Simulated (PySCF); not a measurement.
Gas-phase reaction: SiH2Cl2 + 2 F2 + SiH4 ⇌ 2 SiHCl + 4 HF

Computed with PySCF and rigid-rotor harmonic-oscillator thermochemistry at 1 bar. † marks an energy on the PBE0/def2-TZVP geometry and frequencies; other levels use their own. MP2 and CCSD(T) freeze the core. 6-31G* has spherical d functions here. All species are closed-shell singlets. B3LYP is the form with VWN-RPA correlation. SiHCl: computed as isolated molecules; such fragments, hydroxides, amides, oligomers or adducts are transient or little studied in the gas. MP2 isn't extrapolated to the basis-set limit; its ΔH°(298 K) is -646.8 kJ in def2-SVP and -718.7 kJ in def2-TZVPP. CCSD(T) isn't extrapolated to the basis-set limit; its ΔH°(298 K) is -618.5 kJ in def2-SVP and -680.2 kJ in def2-TZVPP. The harmonic model lacks anharmonicity and excited electronic states, which grow with temperature; levels with a mode under 35 cm⁻¹ are left out.

```tsv
level	ΔE electronic, kJ	ΔH°(298 K), kJ	ΔS°(298 K), J/K	ΔG°(600 K), kJ
B3LYP/6-31G*	-464	-464	303	-648
CCSD(T)/def2-TZVPP†	-686	-680	302	-864
M06-2X/def2-TZVP†	-697	-692	302	-875
MP2/def2-TZVPP†	-724	-719	302	-902
PBE/def2-SVP	-516	-511	301	-693
PBE0/def2-SVP†	-580	-574	302	-758
LDA/def2-TZVP†	-603	-597	302	-781
```
ΔH° is lowest at MP2/def2-TZVPP† and highest at B3LYP/6-31G*. No reference value is set beside these.
